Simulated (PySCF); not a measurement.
Gas-phase reaction: GaH2Cl + 2 Cl2 → GaCl3 + 2 HCl

Method: PySCF energies (xtb for GFN2) plus ideal-gas RRHO corrections (1 bar). † marks an energy on the PBE0/def2-TZVP geometry and frequencies; other levels use their own. MP2 and CCSD(T) freeze the core. 6-31G* has spherical d functions here. All species are closed-shell singlets. B3LYP is the form with VWN-RPA correlation. Ga: all electrons, no relativistic terms. GaH2Cl: computed as isolated molecules; such fragments, hydroxides, amides, oligomers or adducts are transient or little studied in the gas. MP2 isn't extrapolated to the basis-set limit; its ΔH°(298 K) is -646.2 kJ in def2-SVP and -604.2 kJ in def2-TZVPP. CCSD(T) isn't extrapolated to the basis-set limit; its ΔH°(298 K) is -616.1 kJ in def2-SVP and -579.2 kJ in def2-TZVPP. The harmonic model lacks anharmonicity and excited electronic states, which grow with temperature; levels with a mode under 35 cm⁻¹ are left out.

```json
[
 {"level": "B3LYP/6-31G*", "ΔE electronic, kJ": "-544", "ΔH°(298 K), kJ": "-538", "ΔS°(298 K), J/K": "-12", "ΔG°(1400 K), kJ": "-526"},
 {"level": "CCSD(T)/def2-SVP†", "ΔE electronic, kJ": "-622", "ΔH°(298 K), kJ": "-616", "ΔS°(298 K), J/K": "-11", "ΔG°(1400 K), kJ": "-606"},
 {"level": "GFN2-xTB", "ΔE electronic, kJ": "-464", "ΔH°(298 K), kJ": "-458", "ΔS°(298 K), J/K": "-9", "ΔG°(1400 K), kJ": "-448"},
 {"level": "HF/def2-TZVP†", "ΔE electronic, kJ": "-605", "ΔH°(298 K), kJ": "-598", "ΔS°(298 K), J/K": "-11", "ΔG°(1400 K), kJ": "-589"},
 {"level": "MP2/def2-SVP†", "ΔE electronic, kJ": "-652", "ΔH°(298 K), kJ": "-646", "ΔS°(298 K), J/K": "-11", "ΔG°(1400 K), kJ": "-636"},
 {"level": "PBE/def2-SVP", "ΔE electronic, kJ": "-558", "ΔH°(298 K), kJ": "-551", "ΔS°(298 K), J/K": "-12", "ΔG°(1400 K), kJ": "-539"},
 {"level": "PBE/def2-TZVP†", "ΔE electronic, kJ": "-525", "ΔH°(298 K), kJ": "-518", "ΔS°(298 K), J/K": "-11", "ΔG°(1400 K), kJ": "-509"}
]
```
ΔH° is lowest at MP2/def2-SVP† and highest at GFN2-xTB. No reference value is set beside these.
